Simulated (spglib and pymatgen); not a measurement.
Tb3GaFeS7: a form to analyse

Given:

```xyz
24
Lattice="9.6697 0.0000 0.0000 -4.8349 8.3742 0.0000 0.0000 0.0000 6.1399" Properties=species:S:1:pos:R:3 pbc="T T T"
Tb     7.1018     1.8822     5.0394
Tb     1.9209     7.0915     1.9694
Tb     4.4888     5.2093     5.0394
Tb    -2.2670     6.4921     1.9694
Tb     2.9140     1.2828     5.0394
Tb     0.3461     3.1650     1.9694
Ga     0.0000     5.5828     5.4895
Ga     4.8349     2.7914     2.4195
Fe     0.0000     0.0000     0.0133
Fe     0.0000     0.0000     3.0832
S      0.1746     1.9929     4.5218
S      8.0312     1.1477     1.4518
S      3.0217     7.5290     4.5218
S      4.6602     6.3813     1.4518
S     -3.1963     7.2266     4.5218
S      1.8132     0.8452     1.4518
S      5.0809     0.7435     3.3939
S      1.8965     4.7720     0.3239
S      6.4854     4.0284     3.3939
S     -0.2460     7.6307     0.3239
S      2.9383     3.6023     3.3939
S     -1.6505     4.3458     0.3239
S      0.0000     5.5828     3.2241
S      4.8349     2.7914     0.1542
```

Task: What is the symmetry of this crystal? Give space group, standard cell and sites.

Result: Hexagonal, point group 6, Pearson symbol hP24; the primitive cell holds 24 atoms. Sites, in one of the equivalent choices of origin:

Space group P6₃ (No. 173); a = 9.6697 Å, b = 9.6697 Å, c = 6.1399 Å, α = 90.00°, β = 90.00°, γ = 120.00°

```tsv
atom	site	symmetry	x	y	z
Tb	6c	1	0.2248	0.3779	0.3208
Ga	2b	3..	0.6667	0.3333	0.3941
Fe	2a	3..	0.0000	0.0000	0.0022
S	6c	1	0.2380	0.1009	0.2365
S	6c	1	0.0888	0.5189	0.0528
S	2b	3..	0.6667	0.3333	0.0251
```

The structure is the DFT-relaxed one (GGA, GGA+U or r2SCAN) of Materials Project entry mp-1190757. Worked out with spglib and pymatgen to 0.01 Å.
